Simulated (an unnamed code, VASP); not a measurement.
# Zr2Se3S in two plane-wave programs

One calculation is typed for both programs; each brings its own data sets. How far apart do they land? Of the first pair: The structure shown is the start of the unnamed-code relaxation below; VASP solves that cell, so the two are compared at the walk's first step.

Main program and level: unnamed code; plane waves, with VASP 6.6.1 beside it; PBE with D3(BJ).

## Step 1: Starting point

The cell holds 6 atoms: 2 Zr, 3 Se and 1 S. Its edges and angles: a = 3.763 Å, b = 3.763 Å, c = 45.700 Å, α = 90.0°, β = 90.0°, γ = 120.0°. Vacuum lies along c.

## Step 2: unnamed code: relaxation, PBE with D3(BJ)

The unnamed code runs on its PAW soft_1 files.

The two programs are compared at the cell with which this relaxation starts, whose forces are those of its first step.

The input, input.yaml:

```yaml
crystal:
  lattice:
    - [3.7625, 0.0, 0.0]
    - [-1.88125, 3.2584205817, 0.0]
    - [0.0, 0.0, 45.7]
  atoms:
    - { symbol: Zr, position: [0.0, 0.0, 0.4332603939] }
    - { symbol: Se, position: [0.3333333333, 0.6666666667, 0.467833698] }
    - { symbol: Se, position: [0.6666666667, 0.3333333333, 0.3986870897] }
    - { symbol: Zr, position: [0.6666666667, 0.3333333333, 0.5684901531] }
    - { symbol: S, position: [0.3333333333, 0.6666666667, 0.6013129103] }
    - { symbol: Se, position: [0.0, 0.0, 0.5356673961] }
  periodic: [true, true, false]
kpoints:
  mp_grid: { grid: [6, 6, 1] }
hamiltonian:
  xc: pbe
  dispersion: d3bj
  pseudopotentials: { kind: paw, paw: { folder: soft_1 } }
scf:
  occupations: { method: fermi_dirac, width: 0.02 }
relax:
  f_tol: 0.01
  max_steps: 100
  cell: {}
```

On the command line:

```bash
$ dft run input.yaml --threads 4 --pin off --max-ram 17510MiB --backend cpu --events-out ev --progress --plain --runs-dir out
```

Numbers of over 12 decimals in the logs are rounded to 6 here.

Output:

```text
Engine: dft, aarch64-unknown-linux-gnu
Pseudopotentials: kind: paw
Pseudopotential: Zr, paw, valence charge 12, recommended cutoff 420 eV (normal), soft_1/Zr.paw
Pseudopotential: Se, paw, valence charge 16, recommended cutoff 420 eV (normal), soft_1/Se.paw
Pseudopotential: S, paw, valence charge 6, recommended cutoff 420 eV (normal), soft_1/S.paw
Functional definition: PBE
  parameter kappa = 0.804
  parameter beta = 0.066725
  exchange = pbe_x(kappa = kappa, mu = beta*pi^2/3)
  correlation = pbe_c(beta = beta)
Crystal: 6 atoms, lattice volume = 560.273 Å³
Basis set: ecut = 420 eV, 10989 PW (Γ), exchange–correlation on 54×54×640 points (8 copies of the dense FFT grid, shifted against one another)
Bands: 47, of which v1, the nominal top of the filled ones, is band 39 counted from 1 (38 counted from 0)
Symmetry: 6 space group operations
Space group: P3m1 (ITA 156), of the structure as read, at distance tolerance 8.2e-5 Å
k-points: 7 of 36 (time reversal used)
Non-local potential: Zr, projectors of the file, l = 0: 3, l = 1: 2, l = 2: 2, l = 3: 1
Non-local potential: Se, projectors of the file, l = 0: 2, l = 1: 2, l = 2: 3, l = 3: 1
Non-local potential: S, projectors of the file, l = 0: 2, l = 1: 2, l = 2: 1
PAW form: soft (Blöchl's): semilocal exchange-correlation on the pseudo side does not see the compensation charge
PAW one-centre angular grid: Zr, 590 points (default); XC on 64 Gauss nodes
PAW one-centre angular grid: Se, 590 points (default); XC on 64 Gauss nodes
PAW one-centre angular grid: S, 110 points (default); XC on 64 Gauss nodes
Initial wavefunctions: pseudopotential atomic-orbital guess
Functional: x = pbe(κ = 0.804, μ = 0.219515), c = pbe(β = 0.066725)
SCF iter   1: F=—  HF=-25688.365695 eV  |F-HF|=—  |Δ(HF+E_count)|=         —  Δρ=2.15e-2  dr2=4.27e0  ethr=3.10e-3  ⟨swp⟩=18.1  Hψ=1787  notcnv=0
preconditioner: auto → Resta (q_TF=auto, 1.964 Å⁻¹)  ε∞=2.2  [insulator: Δε(μ)=1.016 eV  Ē_g=8.079 eV  σ=0.020 eV  W_gap=1.00  n_scr=58 (ndim 8)  ℏωp=8.9 eV  f_vac=0.717  D(μ)=0.00/eV (n_scr^D=0)  ε∞_Penn≈2.2  vacuum switching on, ρ_ref=4.7e-3 e/Å³]
SCF iter   2: F=—  HF=-25687.337631 eV  |F-HF|=—  |Δ(HF+E_count)|=    1.03e0  Δρ=9.41e-3  dr2=1.27e0  ethr=3.10e-3  ⟨swp⟩=4.3  Hψ=709  notcnv=0  defer=14
preconditioner: auto → LDOS  [insulator: Δε(μ)=0.163 eV  Ē_g=7.343 eV  σ=0.020 eV  W_gap=0.97  n_scr=58 (ndim 8)  ℏωp=8.9 eV  f_vac=0.718  D(μ)=0.22/eV (n_scr^D=2)  ε∞_Penn≈2.5  β→1.0]
SCF iter   3: F=—  HF=-25687.409847 eV  |F-HF|=—  |Δ(HF+E_count)|=   7.22e-2  Δρ=6.39e-3  dr2=1.09e0  ethr=1.62e-3  ⟨swp⟩=4.4  Hψ=572  notcnv=0  defer=14
SCF iter   4: F=—  HF=-25687.223255 eV  |F-HF|=—  |Δ(HF+E_count)|=   1.87e-1  Δρ=2.45e-3  dr2=8.61e-2  ethr=1.39e-3  ⟨swp⟩=4.0  Hψ=579  notcnv=0  defer=14
SCF iter   5: F=—  HF=-25687.216890 eV  |F-HF|=—  |Δ(HF+E_count)|=   6.37e-3  Δρ=1.15e-3  dr2=4.62e-2  ethr=1.10e-4  ⟨swp⟩=4.0  Hψ=611  notcnv=0  defer=14
SCF iter   6: F=—  HF=-25687.213022 eV  |F-HF|=—  |Δ(HF+E_count)|=   3.87e-3  Δρ=2.95e-4  dr2=3.82e-3  ethr=5.92e-5  ⟨swp⟩=3.4  Hψ=462  notcnv=0  defer=14
SCF iter   7: F=—  HF=-25687.213079 eV  |F-HF|=—  |Δ(HF+E_count)|=   5.69e-5  Δρ=1.76e-4  dr2=5.65e-4  ethr=4.90e-6  ⟨swp⟩=2.7  Hψ=502  notcnv=0  defer=14
SCF iter   8: F=—  HF=-25687.213022 eV  |F-HF|=—  |Δ(HF+E_count)|=   5.76e-5  Δρ=6.98e-5  dr2=3.10e-4  ethr=7.25e-7  ⟨swp⟩=3.1  Hψ=646  notcnv=0  defer=14
SCF iter   9: F=—  HF=-25687.212989 eV  |F-HF|=—  |Δ(HF+E_count)|=   3.24e-5  Δρ=4.28e-5  dr2=3.16e-5  ethr=3.98e-7  ⟨swp⟩=2.4  Hψ=405  notcnv=0  defer=14
SCF iter  10: F=—  HF=-25687.213034 eV  |F-HF|=—  |Δ(HF+E_count)|=   4.44e-5  Δρ=2.59e-5  dr2=3.41e-5  ethr=4.05e-8  ⟨swp⟩=3.0  Hψ=638  notcnv=0  defer=14
SCF iter  11: F=—  HF=-25687.213030 eV  |F-HF|=—  |Δ(HF+E_count)|=   3.79e-6  Δρ=8.02e-6  dr2=1.86e-6  ethr=4.05e-8  ⟨swp⟩=2.9  Hψ=445  notcnv=0  defer=14
SCF iter  12: F=—  HF=-25687.213030 eV  |F-HF|=—  |Δ(HF+E_count)|=   2.42e-7  Δρ=4.48e-6  dr2=1.19e-7  ethr=2.38e-9  ⟨swp⟩=3.0  Hψ=457  notcnv=0  defer=14
SCF iter  13: F=-25687.213030 eV  HF=-25687.213030 eV  |F-HF|=4.09e-8  |Δ(HF+E_count)|=   6.58e-8  Δρ=1.65e-6  dr2=6.03e-8  ethr=1.28e-10  ⟨swp⟩=6.7  Hψ=1339  notcnv=0
SCF 1 converged in 13 iterations: F = -25687.213030 eV  dr2 = 6.03e-8
  greatest PAW one-centre occupation: 1.000 electrons in one spin orbital (limit 2), on the Se atom at site 5 (counted from 0), in its partial waves of l = 2
relax step   1: F+E_penalty+E_count = -25687.21302977 eV  Δ(F+E_penalty+E_count) = +0.000e0 eV  max|allowed force component| = 1.718e0 eV/Å  Δτ_max = 0.0000 Å  P = -1.229 N/m  Ω = 560.273 Å³  fix = [c, alpha, beta]  reactions: c -0.000 N/m  (13 SCF iters, dr2 threshold 1.00e-7 eV, accepted)
[...]
relax step   5: F+E_penalty+E_count = -25687.33222452 eV  Δ(F+E_penalty+E_count) = -3.779e-3 eV  max|allowed force component| = 1.432e-2 eV/Å  Δτ_max = 0.0379 Å  P = +0.075 N/m  Ω = 550.290 Å³  energy of the carried Pulay correction = +1.444e-4 eV  fix = [c, alpha, beta]  reactions: c +0.000 N/m  (8 SCF iters, dr2 threshold 2.88e-7 eV, accepted)
[...]
relax step   6: F+E_penalty+E_count = -25687.33234270 eV  Δ(F+E_penalty+E_count) = -1.182e-4 eV  max|allowed force component| = 1.374e-3 eV/Å  Δτ_max = 0.0087 Å  P = +0.004 N/m  Ω = 550.573 Å³  energy of the carried Pulay correction = +1.403e-4 eV  fix = [c, alpha, beta]  reactions: c +0.000 N/m  (8 SCF iters, dr2 threshold 1.28e-8 eV, accepted)
[...]
relax step   7: F+E_penalty+E_count = -25687.33219777 eV  Δ(F+E_penalty+E_count) = +1.449e-4 eV  max|allowed force component| = 1.366e-3 eV/Å  Δτ_max = 0.0000 Å  P = +0.004 N/m  Ω = 550.573 Å³  fix = [c, alpha, beta]  reactions: c +0.000 N/m  stress off target by 4.21e-3 N/m on what of the cell is left free  SCF on the basis re-selected at this cell (its energy is not comparable with the rows above)  (8 SCF iters)
basis re-selected at this cell: Δ(F+E_penalty+E_count) = +1.449e-4 eV, ΔP = +0.001 N/m vs the last step (what re-selecting the basis moved, of the pressure what is left beyond the Pulay correction that the steps carried, after the strain that the cell walked since its last selection, with what the two solves' SCF thresholds leave and, on support functions, any second-order correction that the steps lacked; it is no measure of the basis error at this ecutwfc). The dense FFT grid was sized anew with the basis: this SCF ran on 25×25×320 points, the steps before it on 27×27×320, so part of this shift can come from that change (see relax.cell in the input reference). [rest of the remark cut]
SCF converged after 8 iterations
Free energy (F): -25687.332198 eV
Harris-Foulkes:  -25687.332198 eV  (|F-HF|=1.13e-10)
Internal energy: -25687.332165 eV  (E = F + TS)
E sigma→0 (E₀):  -25687.332181 eV
Entropy (-TS):   -0.000033 eV (-0.005 meV/atom)
Fermi energy:    -5.361756 eV
--- Per-component energies (eV) ---
  E_band       = -2527.200188
  E_kinetic    = 1070.152451
  E_local      = -367091.682789  (includes V_loc(G=0)·N_el)
  E_nonlocal   = -883.527401
  E_hartree    = 182930.375331
  E_xc         = -655.818245
  E_vxc        = -722.099520  (∫ρ·V_xc dr)
  E_paw        = -12925.093027  (= ΣΔE_a)
  E_vpaw       = -760.792367  (= ΣTr[D̂ρ^β])
  E_aug_tail   = -0.001173  (compensation charges beyond the density's cutoff)
  E_ewald      = 171870.199643
  E_disp       = -1.936956  (pairwise vdW)
  E_smearing   = -0.000033  (= −TS)
  E_closure    = -0.000000  (closes the sum)
  Σ components = -25687.332198   (vs F -25687.332198, Δ=0.00e0)
--- Forces (eV/Å), atoms counted from 1 ---
  atom   1  Zr     0.00000000    -0.00000000     0.00088427
  atom   2  Se     0.00000000    -0.00000000     0.00004352
  atom   3  Se     0.00000000     0.00000000     0.00061522
  atom   4  Zr     0.00000000     0.00000000    -0.00136570
  atom   5  S      0.00000000     0.00000000    -0.00019485
  atom   6  Se     0.00000000    -0.00000000     0.00001699
  max |Σ_I F_I| component: 5.56e-7 eV/Å
--- 2D stress c σ (N/m, compression-positive) ---
        0.004213      -0.000000       0.000000
       -0.000000       0.004213      -0.000000
        0.000000      -0.000000       0.000000
  P = ½ c Tr σ = 0.0042 N/m
--- Relaxed structure (6 steps of the walk, 5 accepted, 1 SCFs on fresh bases) ---
  F+E_penalty+E_count = -25687.33219777 eV   max|allowed force component| = 1.366e-3 eV/Å   (the final SCF, on the basis selected at the relaxed cell)
  cell:  # Å, volume = 550.5727 Å³
    - [3.729786, 0.0, 0]
    - [-1.864893, 3.230089, 0]
    - [0, 0, 45.7]
  atoms:
    - { symbol: Zr, position: [1.0845551713505299e-18, 3.0987290610014784e-19, 0.433857] }
    - { symbol: Se, position: [0.333333, 0.666667, 0.468883] }
    - { symbol: Se, position: [0.666667, 0.333333, 0.398801] }
    - { symbol: Zr, position: [0.666667, 0.333333, 0.569676] }
    - { symbol: S, position: [0.333333, 0.666667, 0.600020] }
    - { symbol: Se, position: [-3.0011524087220725e-18, -8.574721167777346e-19, 0.534015] }
```

The job ended after 35 s (4 threads of Arm Neoverse V1, shared host; peak memory 0.99 GiB).

The column dr2 measures how far the density is from self-consistency, as an energy; F and HF (Harris–Foulkes) agree once it is small.

## Step 3: VASP: single point, PBE with D3(BJ), start cell, pair 1

The same cell, functional, mesh and smearing now go to VASP, with its own data sets.

Lines of VASP's logs that name or quote its potential files are left out.

The input, INCAR:

```
SYSTEM = Zr2Se3S
PREC = Accurate
ENCUT = 400
EDIFF = 1E-06
NELM = 120
ISMEAR = -1
SIGMA = 0.02
LREAL = .FALSE.
ALGO = Normal
GGA = PE
IVDW = 12
NBANDS = 30
LASPH = .TRUE.
LORBIT = 11
LWAVE = .FALSE.
LCHARG = .FALSE.
ISIF = 2
LDIPOL = .TRUE.
IDIPOL = 3
DIPOL = 0.5 0.5 0.501
LVHAR = .TRUE.
GGA_COMPAT = .FALSE.
EFERMI = MIDGAP
NELMDL = -8
KPAR = 2
```

The input, POSCAR:

```
Zr2Se3S
1.0
    3.7625000000      0.0000000000      0.0000000000
   -1.8812500000      3.2584210000      0.0000000000
    0.0000000000      0.0000000000     45.7000000000
Zr Se S
2 3 1
Direct
    0.0000000000      0.0000000000      0.4332603939
    0.6666666155      0.3333332310      0.5684901532
    0.3333332310      0.6666664621      0.4678336980
    0.6666666155      0.3333332310      0.3986870897
    0.0000000000      0.0000000000      0.5356673961
    0.3333332310      0.6666664621      0.6013129103
```

The input, KPOINTS:

```
Automatic mesh
0
Gamma
6 6 1
0 0 0
```

Potentials, in the order of the species: Zr_sv, Se and S (PBE family, release 64).

On the command line:

```bash
$ mpirun -np 2 vasp_std
```

Output:

```text
[banner, memory and clock lines left out]
running    2 mpi-ranks, on    1 nodes
 distrk:  each k-point on    1 cores,    2 groups
 distr:  one band on    1 cores,    1 groups

 POSCAR found type information on POSCAR ZrSeS
 POSCAR found :  3 types and       6 ions
 LDA part: xc-table for (Slater+PW92), standard interpolation
 POSCAR, INCAR and KPOINTS ok, starting setup
 FFT: planning ... GRIDC
 FFT: planning ... GRID_SOFT
 FFT: planning ... GRID
 WAVECAR not read
 entering main loop
       N       E                     dE             d eps       ncg     rms          rms(c)
DAV:   1     0.377185654231E+03    0.37719E+03   -0.17733E+04   524   0.977E+02
DAV:   2     0.668808872555E+01   -0.37050E+03   -0.36004E+03   604   0.259E+02
DAV:   3    -0.401228392176E+02   -0.46811E+02   -0.46402E+02   592   0.856E+01
DAV:   4    -0.434379393467E+02   -0.33151E+01   -0.33047E+01   684   0.194E+01
DAV:   5    -0.435252613077E+02   -0.87322E-01   -0.87280E-01   596   0.295E+00
DAV:   6    -0.435266343752E+02   -0.13731E-02   -0.13730E-02   602   0.448E-01
DAV:   7    -0.435266723065E+02   -0.37931E-04   -0.37929E-04   612   0.703E-02
DAV:   8    -0.435266744647E+02   -0.21582E-05   -0.21580E-05   608   0.146E-02    0.193E+01
DAV:   9    -0.400030426044E+02    0.35236E+01   -0.12822E+01   450   0.163E+01    0.832E+00
DAV:  10    -0.399144731745E+02    0.88569E-01   -0.15880E+00   614   0.546E+00    0.317E+00
DAV:  11    -0.399271186087E+02   -0.12645E-01   -0.18136E-01   532   0.191E+00    0.103E+00
DAV:  12    -0.399271802468E+02   -0.61638E-04   -0.16329E-02   596   0.793E-01    0.431E-01
DAV:  13    -0.399267337995E+02    0.44645E-03   -0.31935E-03   568   0.356E-01    0.164E-01
DAV:  14    -0.399266649536E+02    0.68846E-04   -0.35603E-04   492   0.102E-01    0.608E-02
[...]
DAV:  20    -0.399269257348E+02   -0.47292E-04   -0.38318E-06   414   0.547E-03    0.359E-03
DAV:  21    -0.399269559191E+02   -0.30184E-04   -0.10891E-06   310   0.306E-03    0.135E-03
DAV:  22    -0.399269856439E+02   -0.29725E-04   -0.48893E-07   274   0.236E-03    0.114E-03
DAV:  23    -0.399270105154E+02   -0.24871E-04   -0.12495E-06   324   0.227E-03    0.754E-04
DAV:  24    -0.399270235942E+02   -0.13079E-04   -0.27412E-07   274   0.135E-03    0.380E-04
DAV:  25    -0.399270286466E+02   -0.50524E-05   -0.99177E-08   246   0.796E-04    0.213E-04
DAV:  26    -0.399270335688E+02   -0.49222E-05   -0.21616E-07   274   0.840E-04    0.159E-04
DAV:  27    -0.399270343542E+02   -0.78544E-06   -0.19047E-08   210   0.430E-04
   1 F= -.41822134E+02 E0= -.41822134E+02  d E =-.175480E-05
```

(Continued in part 2 of 2.)

[Lines on the potential files, build, host, timing and source positions are cut from VASP's logs without a mark.]

[Logs are printed without paths, hosts, clocks, repeated set-up lines and the standing remarks that a program may print on its own settings, such as how far it seeks lower states.]

[Hosts, paths, dates, database ids (printed as entryN), source tags and the programs' standing remarks are cut or masked in the printed files.]

[VASP runs that did not converge can be left out without a line of their own.]
